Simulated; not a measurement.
# Si in place of Ge at several sites of Ge(100) slab, H on the bottom face, dimerised (64 atoms), part 3 of 3

Aim: make Si in place of Ge at several sites of Ge(100) slab, H on the bottom face, dimerised (64 atoms), relax each, and compare their energies.

Kohn-Sham DFT, LDA, PAW (set soft_1), plane waves.

The cell: 48 Ge and 16 H. The main run has no spin polarisation. 24 of the 64 atoms are held fixed where they were built.

So far. Step 9 (Si on a site of Ge, site Ge26): The relaxation converged after 3 steps, 0.0216 eV below its start, with a largest force component of 0.032 eV/Å on the free atoms.

### 10. Si on a site of Ge, site Ge42

The site has 3 bonded neighbours (Ge3) at 2.45 Å on average, in the slab. 

input.yaml reads:

```yaml
crystal:
  lattice:
    - [16.00324, 0.0, 0.0]
    - [0.0, 8.00162, 0.0]
    - [0.0, 0.0, 17.95585]
  atoms:
    [... atom lines 1 to 38 left out ...]
    - { symbol: Ge, position: [0.75939, 0.50566, 0.47482] }
    - { symbol: Ge, position: [0.87224, 0.99829, 0.56364] }
    - { symbol: Ge, position: [0.87101, 0.26037, 0.63466] }
    - { symbol: Si, position: [0.73635, 0.37429, 0.67377] }
    - { symbol: Ge, position: [0.87722, 0.74438, 0.32816] }
    - { symbol: Ge, position: [0.75138, 0.75774, 0.40321] }
    - { symbol: Ge, position: [0.74843, 0.00328, 0.48487] }
    [... atom lines 46 to 64 left out ...]
kpoints:
  mp_grid: { grid: [1, 2, 1] }
hamiltonian:
  xc: lda
  pseudopotentials: { kind: paw, paw: { folder: soft_1 }, xc_functional: pbe }
scf:
  occupations: { method: fermi_dirac, width: 0.025 }
output:
  forces: true
  eigenvalues: true
relax:
  f_tol: 0.05
  max_steps: 90
  constraints:
    - { sites: [0, 6, 12, 18, 24, 30, 36, 42, 48, 49, 50, 51, 52, 53, 54, 55, 56, 57, 58, 59, 60, 61, 62, 63], fix: xyz }
```

Launch:

```
dft run input.yaml --threads 16 --pin off --max-ram 31232MiB --backend cpu --events-out ev --progress --plain --runs-dir out
```

Numbers of over 12 decimals in the logs are rounded to 6 here.

Log:

```text
[...]
Crystal: 64 atoms, lattice volume = 2299.280 Å³
Basis set: ecut = 420 eV, 44931 PW (Γ)
Bands: 407, of which v1, the nominal top of the filled ones, is band 339 counted from 1 (338 counted from 0)
Symmetry: 1 space group operations
[...]
k-points: 2
[...]
SCF iter   1: F=—  HF=-198989.379437 eV  |F-HF|=—  |Δ(HF+E_count)|=         —  Δρ=3.20e-2  dr2=2.54e1  ethr=3.10e-3  ⟨swp⟩=6.0  Hψ=2988  notcnv=0  defer=36
[...]
SCF iter   9: F=—  HF=-198981.346522 eV  |F-HF|=—  |Δ(HF+E_count)|=   1.86e-4  Δρ=5.37e-5  dr2=7.16e-5  ethr=2.77e-7  ⟨swp⟩=2.0  Hψ=807  notcnv=0  defer=123
SCF iter  10: F=-198981.346524 eV  HF=-198981.346527 eV  |F-HF|=2.75e-6  |Δ(HF+E_count)|=   5.24e-6  Δρ=2.19e-5  dr2=1.19e-5  ethr=9.22e-9  ⟨swp⟩=14.0  Hψ=4229  notcnv=0
SCF 1 converged in 10 iterations: F = -198981.346524 eV  dr2 = 1.19e-5
[...]
relax step   1: F+E_penalty+E_count = -198981.34652440 eV  Δ(F+E_penalty+E_count) = +0.000e0 eV  max|allowed force component| = 4.102e-1 eV/Å  Δτ_max = 0.0000 Å  (10 SCF iters, dr2 threshold 6.25e-5 eV, accepted)
[...]
relax step   2: F+E_penalty+E_count = -198981.39301776 eV  Δ(F+E_penalty+E_count) = -4.649e-2 eV  max|allowed force component| = 1.315e-1 eV/Å  Δτ_max = 0.0874 Å  (7 SCF iters, dr2 threshold 1.05e-5 eV, accepted)
[...]
relax step   3: F+E_penalty+E_count = -198981.40152518 eV  Δ(F+E_penalty+E_count) = -8.507e-3 eV  max|allowed force component| = 6.516e-2 eV/Å  Δτ_max = 0.0470 Å  (9 SCF iters, accepted)
[...]
relax step   4: F+E_penalty+E_count = -198981.40367722 eV  Δ(F+E_penalty+E_count) = -2.152e-3 eV  max|allowed force component| = 2.957e-2 eV/Å  Δτ_max = 0.0217 Å  (8 SCF iters, accepted)
SCF converged after 8 iterations
Free energy (F): -198981.403677 eV
[...]
Internal energy: -198981.403654 eV  (E = F + TS)
E sigma→0 (E₀):  -198981.403666 eV
Entropy (-TS):   -0.000023 eV (-0.000 meV/atom)
Fermi energy:    1.399216 eV
[...]
Σ components = -198981.403677   (vs F -198981.403677, Δ=0.00e0)
--- Forces (eV/Å), atoms counted from 1 ---
  atom   1  Ge     0.08187374    -0.63999674     0.56278018
  atom   2  Ge    -0.00180075    -0.00193999     0.00079273
  atom   3  Ge    -0.00047491     0.00431966    -0.00135946
  atom   4  Ge     0.00060895     0.00115551    -0.00051298
[...]
atom  64  H     -0.07206209    -0.82132169    -0.72193060
  max |Σ_I F_I| component: 1.09e-3 eV/Å
--- Band table (eV) ---
[...]
--- Relaxed structure (4 steps of the walk, 4 accepted, 0 SCFs on fresh bases) ---
  F+E_penalty+E_count = -198981.40367722 eV   max|allowed force component| = 2.957e-2 eV/Å
  atoms:
    - { symbol: Ge, position: [0.12606, 0.25051, 0.32667] }
    - { symbol: Ge, position: [0.000741347, 0.235558, 0.402277] }
    - { symbol: Ge, position: [0.010742, 0.485996, 0.474984] }
    - { symbol: Ge, position: [0.122111, 0.999087, 0.563408] }
[...]
- { symbol: H, position: [0.87623, 0.59492, 0.28067] }
```

Elapsed: 77 s, on 16 threads of Arm Neoverse V1, shared host; peak memory 7.9 GiB; 19 min of CPU time.

The relaxation converged after 4 steps, 0.0572 eV below its start, with a largest force component of 0.030 eV/Å on the free atoms.

Local excerpt of 10 atoms (numbers count through the whole input) about the Si atom, after relaxation; x, y, z are measured from there.

```
atom      x      y      z  distance (Å)  bonds     Fx     Fy  Fz (eV/Å)
Si42   0.00   0.00   0.00          0.00      3  -0.02   0.00       0.00
Ge29  -2.06  -1.00  -0.42          2.33      4  -0.03  -0.03       0.02
Ge41   2.12  -0.93  -0.57          2.38      4   0.02  -0.01      -0.02
Ge48   0.01   2.24   1.01          2.46      3   0.00   0.02       0.00
Ge34  -1.57   0.96  -2.02          2.73      4   0.02   0.01       0.00
Ge46   2.42   0.97  -2.05          3.32      4   0.01  -0.02       0.01
Ge35  -1.84   2.88  -0.57          3.47      4   0.00   0.00       0.00
Ge47   1.91   2.93  -0.48          3.53      4   0.00   0.01       0.01
Ge39   0.40   1.04  -3.45          3.62      4   0.00   0.01       0.00
Ge28  -1.81  -3.02  -1.84          3.97      4  -0.01   0.00       0.00
```

The column of bonds counts only the pairs Ge-Ge within 2.77 Å, Ge-H within 1.89 Å, Ge-Si within 2.62 Å; other neighbours, such as metal atoms beside each other in a compound, aren't counted, and periodic images can show an atom twice.

Atoms held fixed keep their forces.

The largest move is 0.13 Å, by Si42.

### 11. The sites compared

All these cells hold the same atoms, so their energies can be compared with no chemical potential.

```
site  neighbours  mean distance (Å)  atoms within 6 Å  energy over the best site (eV)  before relaxation (eV)  gain on relaxing (eV)
Ge27         Ge4               2.43                41                            0.00                    0.00                   0.04
Ge26         Ge4               2.42                38                            0.03                    0.02                   0.02
Ge14         Ge4               2.44                35                            0.05                    0.03                   0.02
Ge23         Ge4               2.48                27                            0.11                    0.12                   0.04
Ge42         Ge3               2.45                26                            0.19                    0.21                   0.06
Ge24         Ge3               2.51                20                            0.40                    0.42                   0.06
```

Neighbours are those of the relaxed host within 2.73 Å (Ge-Ge), 1.89 Å (Ge-H); other pairs aren't counted.

### 12. What came out

The cheapest site is Ge27 (4 neighbours, Ge4); the dearest, Ge24 (3 neighbours, Ge3), costs 0.40 eV more. By coordination the energies over the best site are 0.19 to 0.40 eV with 3 neighbours and 0.00 to 0.11 eV with 4 neighbours. Sites with the same first shell differ by up to 0.21 eV, from their geometry, farther neighbours or the strain of the held atoms. Relaxation gains 0.020 to 0.059 eV and leaves the best site the same.

**Limits.** Defects are neutral and interact with their images. Held atoms near a site can't respond, which biases energies and gains. Only 6 of the 48 Ge sites were tried; unless symmetry makes the others alike to these, a cheaper one may exist. The slab bears a dipole and has periodic images along its normal, so a spurious field crosses the vacuum. 24 atoms were held in place, and force statistics include the forces on them.

The DFT runs together took 9 min of wall time.

[Logs are printed without paths, hosts, clocks, repeated set-up lines and the standing remarks that a program may print on its own settings, such as how far it seeks lower states.]

[Hosts, paths, dates, database ids (printed as entryN), source tags and the programs' standing remarks are cut or masked in the printed files.]
